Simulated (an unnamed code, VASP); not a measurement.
## Cross-check of TiAlPd (TiAlPd in the AlB2 type) between VASP and the unnamed code

One calculation is typed for both programs; each brings its own data sets. How far apart do they land? The cell is generated by rule, not measured, and may not be a known phase. The cell is taken from a series of runs on this material, whose earlier steps may have relaxed, scaled, displaced or heated it; both programs get it as it stands.

Program: the unnamed code. Level of theory: plane waves, with VASP 6.6.1 beside it; PBEsol. Results are calculated unless marked as measured.

The structure was built from a prototype and need not be the compound's stable phase.

**1. The starting structure**

The structure is hexagonal, space group P-6m2 (No. 187). Conventional cell: a = 4.340 Å, b = 4.340 Å, c = 2.783 Å, α = 90.00°, β = 90.00°, γ = 120.00°. Nearest to Ti lie 2 Ti at 2.78 Å and 6 Al at 2.87 Å and 6 Pd at 2.87 Å. Nearest to Al lie 3 Pd at 2.51 Å and 2 Al at 2.78 Å and 6 Ti at 2.87 Å. Nearest to Pd lie 3 Al at 2.51 Å and 2 Pd at 2.78 Å and 6 Ti at 2.87 Å. Farther neighbours are not listed.

**2. The unnamed code: relaxation of cell and atoms, PBEsol, pair 1**

The unnamed code runs on its PAW soft_1 files.

The relaxed volume is the usual yardstick between codes: in a stiff, nearly cubic crystal its relative difference is about their pressure difference at one cell divided by the bulk modulus.

input.yaml

```yaml
crystal:
  lattice:
    - [4.3398534082, 0.0, 0.0]
    - [-2.1699267041, 3.7584233002, 0.0]
    - [0.0, 0.0, 2.7827556591]
  atoms:
    - { symbol: Ti, position: [0.0, 0.0, 0.0] }
    - { symbol: Al, position: [0.3333333333, 0.6666666667, 0.5] }
    - { symbol: Pd, position: [0.6666666667, 0.3333333333, 0.5] }
kpoints:
  mp_grid: { grid: [9, 9, 10] }
hamiltonian:
  xc: pbesol
  pseudopotentials: { kind: paw, paw: { folder: soft_1 }, xc_functional: pbe }
scf:
  occupations: { method: gaussian, width: 0.1 }
output:
  forces: true
  stress: true
  eigenvalues: true
relax:
  adjacent_minimum: "off"
  f_tol: 0.005
  max_steps: 80
  cell: { stress_tol: 0.05 }
```

Started as:

```bash
$ dft run input.yaml --threads 4 --pin off --max-ram 12288MiB --backend cpu --events-out ev --progress --plain --runs-dir out
```

Numbers of over 12 decimals in the logs are rounded to 6 here.

Log:

```text
Engine: dft, aarch64-unknown-linux-gnu
Pseudopotentials: kind: paw
Pseudopotential: Ti, paw, valence charge 12, recommended cutoff 420 eV (normal), soft_1/Ti.paw
Pseudopotential: Al, paw, valence charge 3, recommended cutoff 420 eV (normal), soft_1/Al.paw
Pseudopotential: Pd, paw, valence charge 18, recommended cutoff 420 eV (normal), soft_1/Pd.paw
Functional definition: PBEsol
  exchange = pbesol_x
  correlation = pbesol_c
Crystal: 3 atoms, lattice volume = 45.390 Å³
Basis set: ecut = 420 eV, 915 PW (Γ), exchange–correlation on 60×60×40 points (8 copies of the dense FFT grid, shifted against one another)
Bands: 21, of which v1, the nominal top of the filled ones, is band 17 counted from 1 (16 counted from 0)
Symmetry: 12 space group operations
Space group: P-6m2 (ITA 187), of the structure as read, at distance tolerance 3.6e-5 Å
k-points: 72 of 810 (time reversal used)
Non-local potential: Ti, projectors of the file, l = 0: 3, l = 1: 2, l = 2: 3, l = 3: 1
Non-local potential: Al, projectors of the file, l = 0: 2, l = 1: 2, l = 2: 1
Non-local potential: Pd, projectors of the file, l = 0: 2, l = 1: 2, l = 2: 2, l = 3: 1
PAW form: soft (Blöchl's): semilocal exchange-correlation on the pseudo side does not see the compensation charge
PAW frozen core: Ti, regenerated for the run's functional, and the local potential with it (the file was generated under x = pbe(κ = 0.804, μ = 0.219515), c = pbe(β = 0.066725))
PAW frozen core: Al, regenerated for the run's functional, and the local potential with it (the file was generated under x = pbe(κ = 0.804, μ = 0.219515), c = pbe(β = 0.066725))
PAW frozen core: Pd, regenerated for the run's functional, and the local potential with it (the file was generated under x = pbe(κ = 0.804, μ = 0.219515), c = pbe(β = 0.066725))
PAW one-centre angular grid: Ti, 590 points (default); XC on 64 Gauss nodes
PAW one-centre angular grid: Al, 110 points (default); XC on 64 Gauss nodes
PAW one-centre angular grid: Pd, 590 points (default); XC on 64 Gauss nodes
Initial density: superposition of atomic densities (chi_scale 0.1, normalization cell, long waves kept (reshape's long-wave potential 0.00 eV rms))
Initial wavefunctions: pseudopotential atomic-orbital guess
Functional: x = pbesol(κ = 0.804, μ = 0.123457), c = pbesol(β = 0.046)
SCF iter   1: F=—  HF=-9927.771351 eV  |F-HF|=—  |Δ(HF+E_count)|=         —  Δρ=6.07e-1  dr2=3.27e2  ethr=3.10e-3  ⟨swp⟩=5.0  Hψ=5760  notcnv=0
preconditioner: auto → none  [metal: Δε(μ)=0.011 eV  Ē_g=4.679 eV  σ=0.100 eV  W_gap=0.06  n_scr=8 (ndim 8)  ℏωp=22.7 eV  f_vac=0.000  D(μ)=2.81/eV (n_scr^D=32)  sad-step TF]
SCF iter   2: F=—  HF=-9916.508731 eV  |F-HF|=—  |Δ(HF+E_count)|=    1.13e1  Δρ=4.43e-1  dr2=1.77e2  ethr=3.10e-3  ⟨swp⟩=3.1  Hψ=3783  notcnv=0  defer=10
SCF iter   3: F=—  HF=-9907.353944 eV  |F-HF|=—  |Δ(HF+E_count)|=    9.15e0  Δρ=5.65e-2  dr2=2.24e0  ethr=3.10e-3  ⟨swp⟩=3.4  Hψ=3903  notcnv=0  defer=11
SCF iter   4: F=—  HF=-9907.043293 eV  |F-HF|=—  |Δ(HF+E_count)|=   3.11e-1  Δρ=2.88e-2  dr2=6.75e-1  ethr=3.10e-3  ⟨swp⟩=3.0  Hψ=3421  notcnv=0  defer=5
SCF iter   5: F=—  HF=-9906.983728 eV  |F-HF|=—  |Δ(HF+E_count)|=   5.96e-2  Δρ=1.33e-2  dr2=1.35e-1  ethr=2.05e-3  ⟨swp⟩=1.7  Hψ=1701  notcnv=0  defer=5
SCF iter   6: F=—  HF=-9906.969616 eV  |F-HF|=—  |Δ(HF+E_count)|=   1.41e-2  Δρ=6.55e-3  dr2=3.48e-2  ethr=4.10e-4  ⟨swp⟩=2.0  Hψ=2037  notcnv=0  defer=6
SCF iter   7: F=—  HF=-9906.965740 eV  |F-HF|=—  |Δ(HF+E_count)|=   3.88e-3  Δρ=1.52e-3  dr2=1.47e-3  ethr=1.06e-4  ⟨swp⟩=1.3  Hψ=1670  notcnv=0  defer=6
SCF iter   8: F=—  HF=-9906.965566 eV  |F-HF|=—  |Δ(HF+E_count)|=   1.74e-4  Δρ=2.45e-4  dr2=4.82e-5  ethr=4.46e-6  ⟨swp⟩=2.0  Hψ=1873  notcnv=0  defer=6
SCF iter   9: F=—  HF=-9906.965557 eV  |F-HF|=—  |Δ(HF+E_count)|=   9.02e-6  Δρ=8.18e-5  dr2=4.95e-6  ethr=1.46e-7  ⟨swp⟩=2.5  Hψ=2120  notcnv=0  defer=6
SCF iter  10: F=-9906.965556 eV  HF=-9906.965556 eV  |F-HF|=6.70e-8  |Δ(HF+E_count)|=   5.48e-7  Δρ=9.03e-6  dr2=7.21e-8  ethr=3.03e-10  ⟨swp⟩=3.8  Hψ=6006  notcnv=0
SCF 1 converged in 10 iterations: F = -9906.965556 eV  dr2 = 7.21e-8
  greatest PAW one-centre occupation: 0.999 electrons in one spin orbital (limit 2), on the Pd atom at site 2 (counted from 0), in its partial waves of l = 0
relax step   1: F+E_penalty+E_count = -9906.96555621 eV  Δ(F+E_penalty+E_count) = +0.000e0 eV  max|allowed force component| = 5.782e-17 eV/Å  Δτ_max = 0.0000 Å  P = +0.081 GPa  Ω = 45.390 Å³  (10 SCF iters, dr2 threshold 1.00e-7 eV, accepted)
[...]
relax step   2: F+E_penalty+E_count = -9906.96578372 eV  Δ(F+E_penalty+E_count) = -2.275e-4 eV  max|allowed force component| = 2.008e-16 eV/Å  Δτ_max = 0.0000 Å  P = +0.023 GPa  Ω = 45.384 Å³  energy of the carried Pulay correction = +7.039e-7 eV  (6 SCF iters, dr2 threshold 3.00e-7 eV, accepted)
[...]
relax step   3: F+E_penalty+E_count = -9906.96578497 eV  Δ(F+E_penalty+E_count) = -1.247e-6 eV  max|allowed force component| = 1.997e-16 eV/Å  Δτ_max = 0.0000 Å  P = +0.023 GPa  Ω = 45.384 Å³  stress off target by 3.11e-2 GPa  SCF on the basis re-selected at this cell (its energy is not comparable with the rows above)  (8 SCF iters)
basis re-selected at this cell: Δ(F+E_penalty+E_count) = -1.247e-6 eV, ΔP = -0.000 GPa vs the last step (what re-selecting the basis moved, of the pressure what is left beyond the Pulay correction that the steps carried, after the strain that the cell walked since its last selection, with what the two solves' SCF thresholds leave and, on support functions, any second-order correction that the steps lacked; it is no m [...]
SCF converged after 8 iterations
Free energy (F): -9906.965785 eV
Harris-Foulkes:  -9906.965785 eV  (|F-HF|=0.00e0)
Internal energy: -9906.951632 eV  (E = F + TS)
E sigma→0 (E₀):  -9906.958709 eV
Entropy (-TS):   -0.014152 eV (-4.717 meV/atom)
Fermi energy:    14.536803 eV
--- Per-component energies (eV) ---
  E_band       = -366.359292
  E_kinetic    = 752.691018
  E_local      = -3540.069171  (includes V_loc(G=0)·N_el)
  E_nonlocal   = 442.756912
  E_hartree    = 1465.520222
  E_xc         = -292.356827
  E_vxc        = -351.709420  (∫ρ·V_xc dr)
  E_paw        = -5217.759931  (= ΣΔE_a)
  E_vpaw       = -601.069217  (= ΣTr[D̂ρ^β])
  E_aug_tail   = 0.000142  (compensation charges beyond the density's cutoff)
  E_ewald      = -3518.195047
  E_core_change = 0.461049  (= ΣΔE_core)
  E_smearing   = -0.014152  (= −TS)
  E_closure    = -0.000000  (closes the sum)
  Σ components = -9906.965785   (vs F -9906.965785, Δ=0.00e0)
--- Forces (eV/Å), atoms counted from 1 ---
  atom   1  Ti     0.00000000    -0.00000000     0.00000000
  atom   2  Al     0.00000000     0.00000000     0.00000000
  atom   3  Pd    -0.00000000    -0.00000000    -0.00000000
  max |Σ_I F_I| component: 1.23e-16 eV/Å
--- Stress (GPa, compression-positive) ---
        0.031075       0.000000       0.000000
        0.000000       0.031075       0.000000
        0.000000       0.000000       0.006148
  P = ⅓ Tr σ = 0.0228 GPa (0.228 kbar)
--- Band table (eV; the first three rows and the last of 72) ---
  k-point 0: bands = [... 13 lower, 12.1021, 13.3738, 13.3738, 13.5951, 16.8714, 16.8714, 17.7141, 18.4813]
  k-point 1: bands = [... 13 lower, 11.7469, 13.7095, 13.7095, 13.8330, 16.4700, 16.4700, 17.7937, 19.0435]
  k-point 2: bands = [... 13 lower, 11.1350, 14.2964, 14.2964, 14.4260, 15.8753, 15.8753, 17.9613, 20.0943]
  k-point 71: bands = [... 13 lower, 11.8367, 13.2081, 14.3573, 14.4289, 14.6475, 16.5510, 16.8396, 17.4739]
--- Relaxed structure (2 steps of the walk, 2 accepted, 1 SCFs on fresh bases) ---
  F+E_penalty+E_count = -9906.96578497 eV   max|allowed force component| = 1.997e-16 eV/Å   (the final SCF, on the basis selected at the relaxed cell)
  cell:  # Å, volume = 45.3843 Å³
    - [4.344666, -1.7811575677258311e-19, 1.870105781737361e-19]
    - [-2.172333, 3.762591, 0]
    - [1.199129776460553e-19, 0, 2.776275]
  atoms:
    - { symbol: Ti, position: [0, 0, 0] }
    - { symbol: Al, position: [0.333333, 0.666667, 0.5] }
    - { symbol: Pd, position: [0.666667, 0.333333, 0.5] }
```

Wall time 8.4 s (4 threads of Arm Neoverse V1, shared host); peak memory 0.43 GiB.

Reading the cycles: dr2 is the Hartree energy of the density residual (eV), the measure of convergence; HF is the Harris–Foulkes estimate of the energy, which meets the free energy F at convergence.

**3. VASP: relaxation of cell and atoms, PBEsol, pair 1**

The same cell, functional, mesh and smearing now go to VASP, with its own data sets.

Lines of VASP's logs that name or quote its potential files are left out.

INCAR

```
SYSTEM = TiAlPd
PREC = Accurate
ENCUT = 500
EDIFF = 1E-07
NELM = 120
ISMEAR = 0
SIGMA = 0.1
LREAL = .FALSE.
ALGO = Normal
GGA = PS
NBANDS = 18
LASPH = .TRUE.
LORBIT = 11
LWAVE = .FALSE.
LCHARG = .FALSE.
ISIF = 3
IBRION = 2
NSW = 80
EDIFFG = -0.005
GGA_COMPAT = .FALSE.
NELMIN = 4
KPAR = 2
```

POSCAR

```
TiAlPd
1.0
    4.3398530000      0.0000000000      0.0000000000
   -2.1699270000      3.7584230000      0.0000000000
    0.0000000000      0.0000000000      2.7827560000
Ti Al Pd
1 1 1
Direct
    0.0000000000      0.0000000000      0.0000000000
    0.3333334988      0.6666668440      0.5000000000
    0.6666668646      0.3333334220      0.5000000000
```

KPOINTS

```
Automatic mesh
0
Gamma
9 9 10
0 0 0
```

Potentials, in the order of the species: Ti_sv, Al and Pd (PBE family, release 64).

Started as:

```bash
$ mpirun -np 2 vasp_std
```

Log:

```text
[banner, memory and clock lines left out]
running    2 mpi-ranks, on    1 nodes
 distrk:  each k-point on    1 cores,    2 groups
 distr:  one band on    1 cores,    1 groups

 POSCAR found type information on POSCAR TiAlPd
 POSCAR found :  3 types and       3 ions
|                                                                             |
|               ----> ADVICE to this user running VASP <----                  |
|                                                                             |
|     You enforced a specific xc type in the INCAR file but a different       |
|     [... a line on the potential file left out ...]
|     I HOPE YOU KNOW WHAT YOU ARE DOING!                                     |
|                                                                             |

 LDA part: xc-table for (Slater+PW92), standard interpolation
 POSCAR, INCAR and KPOINTS ok, starting setup
 FFT: planning ... GRIDC
 FFT: planning ... GRID_SOFT
 FFT: planning ... GRID
 WAVECAR not read
 entering main loop
       N       E                     dE             d eps       ncg     rms          rms(c)
DAV:   1     0.188595578091E+03    0.18860E+03   -0.11848E+04  2592   0.140E+03
DAV:   2    -0.108908617338E+02   -0.19949E+03   -0.19492E+03  2632   0.370E+02
DAV:   3    -0.226718271677E+02   -0.11781E+02   -0.11580E+02  4046   0.865E+01
DAV:   4    -0.229548226176E+02   -0.28300E+00   -0.28192E+00  3140   0.122E+01
DAV:   5    -0.229649240249E+02   -0.10101E-01   -0.10097E-01  3774   0.219E+00    0.130E+01
DAV:   6    -0.206992921549E+02    0.22656E+01   -0.16901E+01  3124   0.372E+01    0.561E+00
DAV:   7    -0.204824609548E+02    0.21683E+00   -0.60133E+00  3144   0.219E+01    0.438E+00
DAV:   8    -0.202232049551E+02    0.25926E+00   -0.11772E+00  3152   0.913E+00    0.160E+00
DAV:   9    -0.202002637942E+02    0.22941E-01   -0.13321E-01  2842   0.244E+00    0.611E-01
DAV:  10    -0.201967549567E+02    0.35088E-02   -0.14029E-02  3020   0.104E+00    0.340E-01
DAV:  11    -0.201967361063E+02    0.18850E-04   -0.51248E-03  3764   0.730E-01    0.595E-02
DAV:  12    -0.201966638134E+02    0.72293E-04   -0.24075E-04  3386   0.175E-01    0.395E-02
DAV:  13    -0.201966734590E+02   -0.96456E-05   -0.20791E-05  3012   0.400E-02    0.498E-03
DAV:  14    -0.201966728653E+02    0.59371E-06   -0.21866E-06  3424   0.125E-02    0.479E-03
DAV:  15    -0.201966731381E+02   -0.27287E-06   -0.17207E-07  2540   0.385E-03    0.125E-03
DAV:  16    -0.201966731016E+02    0.36522E-07   -0.33077E-08  1398   0.164E-03
   1 F= -.20196673E+02 E0= -.20189466E+02  d E =-.201967E+02
[...]
2 F= -.20196923E+02 E0= -.20189810E+02  d E =-.250065E-03
[...]
3 F= -.20196928E+02 E0= -.20189804E+02  d E =-.255050E-03
[...]
4 F= -.20196961E+02 E0= -.20189903E+02  d E =-.326729E-04
 trial-energy change:   -0.000033  1 .order   -0.000034   -0.000146    0.000078
 step:   0.6287(harm=  0.6350)  dis= 0.00000  next Energy=   -20.196975 (dE=-0.466E-04)
 bond charge predicted
       N       E                     dE             d eps       ncg     rms          rms(c)
DAV:   1    -0.201971731308E+02   -0.21221E-03   -0.49089E-03  2774   0.824E-01    0.107E-01
DAV:   2    -0.201970076238E+02    0.16551E-03   -0.12492E-03  2758   0.347E-01    0.453E-02
DAV:   3    -0.201969869159E+02    0.20708E-04   -0.26131E-04  3268   0.129E-01    0.259E-02
DAV:   4    -0.201969755053E+02    0.11411E-04   -0.87734E-05  3216   0.745E-02    0.122E-02
DAV:   5    -0.201969741751E+02    0.13302E-05   -0.15234E-05  3860   0.304E-02    0.615E-03
DAV:   6    -0.201969747143E+02   -0.53917E-06   -0.22345E-06  3380   0.104E-02    0.246E-03
DAV:   7    -0.201969747159E+02   -0.15857E-08   -0.99176E-07  3634   0.467E-03
   5 F= -.20196975E+02 E0= -.20189893E+02  d E =-.465640E-04
 curvature:  -0.40 expect dE=-0.131E-06 dE for cont linesearch -0.128E-06
 trial: gam= 0.00000 g(F)=  0.421E-41 g(S)=  0.324E-06 ort =-0.775E-05 (trialstep = 0.907E+00)
 search vector abs. value=  0.324E-06
 reached required accuracy - stopping structural energy minimisation
```

From OUTCAR (step 3):

```text
ion  position               nearest neighbor table
   1  0.000  0.000  0.000-   2 2.87   2 2.87   3 2.87   3 2.87   3 2.87   3 2.87   2 2.87   2 2.87
                             3 2.87   3 2.87   2 2.87   2 2.87
   2  0.333  0.667  0.500-   3 2.51   3 2.51   3 2.51   1 2.87   1 2.87   1 2.87   1 2.87   1 2.87
                             1 2.87
   3  0.667  0.333  0.500-   2 2.51   2 2.51   2 2.51   1 2.87   1 2.87   1 2.87   1 2.87   1 2.87
                             1 2.87

  LATTYP: Found a hexagonal cell.
 ALAT       =     4.3398530000
 C/A-ratio  =     0.6412097368

 Subroutine GETGRP returns: Found 12 space group operations
 (whereof 12 operations were pure point group operations)

The static configuration has the point symmetry D_3h.

 Found     72 irreducible k-points:

   k-points           NKPTS =     72   k-points in BZ     NKDIM =     72   number of bands    NBANDS=     18

   dimension x,y,z NGX =    32 NGY =   32 NGZ =   20
   dimension x,y,z NGXF=    64 NGYF=   64 NGZF=   40

   ENCUT  =  500.0 eV  36.75 Ry    6.06 a.u.   7.91  7.91  5.07*2*pi/ulx,y,z

   NELECT =      25.0000    total number of electrons

 k-points in reciprocal lattice and weights: Automatic mesh
   0.00000000  0.00000000  0.00000000       0.001
   0.11111111  0.00000000  0.00000000       0.007
   0.22222222  0.00000000  0.00000000       0.007
   0.33333333  0.00000000  0.00000000       0.007
   0.44444444  0.00000000  0.00000000       0.007
   0.11111111  0.11111111  0.00000000       0.007
   0.22222222  0.11111111  0.00000000       0.015
   0.33333333  0.11111111  0.00000000       0.015
   0.44444444  0.11111111  0.00000000       0.007
[...]
0.33333333  0.22222222  0.50000000       0.015
   0.33333333  0.33333333  0.50000000       0.002

 average (electrostatic) potential at core
       1 -71.2620       2 -69.8985       3 -71.7099

 E-fermi :   9.4812

 k-point     1 :       0.0000    0.0000    0.0000
  band No.  band energies     occupation
    ...
      9       7.0503      2.00000
     10       7.0503      2.00000
     11       8.3178      2.00000
     12       8.3178      2.00000
     13       8.5405      2.00000
     14      11.8106      0.00000
     15      11.8106      0.00000
     16      12.6517      0.00000
     17      13.4288      0.00000
     18      13.4288      0.00000

 k-point     2 :       0.1111    0.0000    0.0000
  band No.  band energies     occupation
    ...
      9       7.0420      2.00000
     10       7.0465      2.00000
     11       8.0378      2.00000
     12       8.3271      2.00000
     13       8.6200      2.00000
     14      11.7781      0.00000
     15      11.8223      0.00000
     16      12.5228      0.00000
     17      12.7654      0.00000
     18      12.9942      0.00000

 k-point     3 :       0.2222    0.0000    0.0000
  band No.  band energies     occupation
    ...
      9       7.0210      2.00000
     10       7.0364      2.00000
     11       7.3645      2.00000
     12       8.3557      2.00000
     13       8.7154      2.00000
     14      11.4692      0.00000
     15      11.7033      0.00000
     16      11.7367      0.00000
     17      11.8519      0.00000
     18      13.5865      0.00000

  Total        0.0008859      0.0008859      0.0043073     -0.0000000      0.0000000      0.0000000
  in kB        0.0312631      0.0312631      0.1519934     -0.0000000      0.0000000      0.0000000
  external PRESSURE =       0.0715065 kB  Pullay stress =       0.0000000 kB

  energy-cutoff  :      500.00
  volume of cell :       45.40
      direct lattice vectors                 reciprocal lattice vectors
     4.346214035 -0.000000001  0.000000000     0.230085309  0.132839844 -0.000000000
    -2.173107519  3.763931819  0.000000000     0.000000000  0.265679627 -0.000000000
     0.000000000  0.000000000  2.775450236    -0.000000000 -0.000000000  0.360301902

 POSITION                                       TOTAL-FORCE (eV/Angst)
 -----------------------------------------------------------------------------------
      0.00000      0.00000      0.00000        -0.000000      0.000000     -0.000000
     -0.00000      2.50929      1.38773         0.000000      0.000000      0.000000
      2.17311      1.25464      1.38773         0.000000     -0.000000     -0.000000
 -----------------------------------------------------------------------------------
    total drift:                               -0.000131     -0.000000      0.000000

  FREE ENERGIE OF THE ION-ELECTRON SYSTEM (eV)
  ---------------------------------------------------
  free  energy   TOTEN  =       -20.1969747159 eV

  energy  without entropy=      -20.1828117768  energy(sigma->0) =      -20.18989325

 reached required accuracy - stopping structural energy minimisation

 total charge
# of ion       s       p       d       tot
------------------------------------------
    1        2.197   6.125   1.900  10.222
    2        0.427   0.420   0.000   0.847
    3        0.560   0.664   8.461   9.684
--------------------------------------------------
tot          3.184   7.208  10.360  20.752

[... 3 further parts left out ...]
```

This run has no spin polarisation. Its electron count is odd, so without a moment it is a metal by construction. The PAW data sets were made with PBE, which is usual practice but a small mismatch for other functionals. The run keeps the 12 symmetry operations of its start, so it cannot find a distortion of lower symmetry.

**4. Side by side**

Known differences besides the potentials themselves: the data sets hold 33 valence electrons in the unnamed code (on its PAW soft_1 files) and 25 in VASP; the cutoff is 420 eV in the unnamed code and 500 eV in VASP; the unnamed code makes its cores anew for this functional, VASP keeps those of its PBE data sets; the unnamed code adds a Pulay correction to the stress that steers its cell, VASP none. Total energies have different zeros and are not compared.

Compared:

```
                                         quantity  unnamed  VASP  difference
                                      volume (Å³)   45.38  45.40     -0.04 %
edge a after relaxation, in the typed setting (Å)   4.345  4.346     -0.03 %
edge c after relaxation, in the typed setting (Å)   2.776  2.776     +0.03 %
```

(Part 1 of 2 ends here.)

[Lines on the potential files, build, host, timing and source positions are cut from VASP's logs without a mark.]

[Logs are printed without paths, hosts, clocks, repeated set-up lines and the standing remarks that a program may print on its own settings, such as how far it seeks lower states.]

[Hosts, paths, dates, database ids (printed as entryN), source tags and the programs' standing remarks are cut or masked in the printed files.]

[VASP runs that did not converge can be left out without a line of their own.]
